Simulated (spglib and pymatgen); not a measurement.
Space group I-4m2 (No. 119); a = b = 4.3420 Å, c = 14.2899 Å, α = β = γ = 90.00°

```json
[
 {"atom": "K", "site": "2a", "symmetry": "-4m2", "x": "0.0000", "y": "0.0000", "z": "0.0000"},
 {"atom": "Mn", "site": "2c", "symmetry": "-4m2", "x": "0.0000", "y": "0.5000", "z": "0.2500"},
 {"atom": "Te", "site": "4e", "symmetry": "2mm.", "x": "0.0000", "y": "0.0000", "z": "0.3555"}
]
```

All Te atoms are moved by 0.15 Å along [111], the rest is kept.

**Question.** What space group results, and how do the sites split?

**Answer.** Triclinic, point group 1 (order 1, from 8), Pearson symbol aP4. Sites in one of the equivalent settings:

Space group P1 (No. 1); a = b = 4.342 Å, c = 7.777 Å, α = β = 106.21°, γ = 90.00°

```tsv
atom	site	symmetry	x	y	z
K	1a	1	0.0000	0.0000	0.0000
Mn	1a	1	0.2500	0.7500	0.5000
Te	1a	1	0.3555	0.3555	0.7302
Te	1a	1	0.6445	0.6445	0.3084
```

Coordinates from mp-10286 of the Materials Project (computed, not measured). By spglib and pymatgen, symprec 0.01 Å.
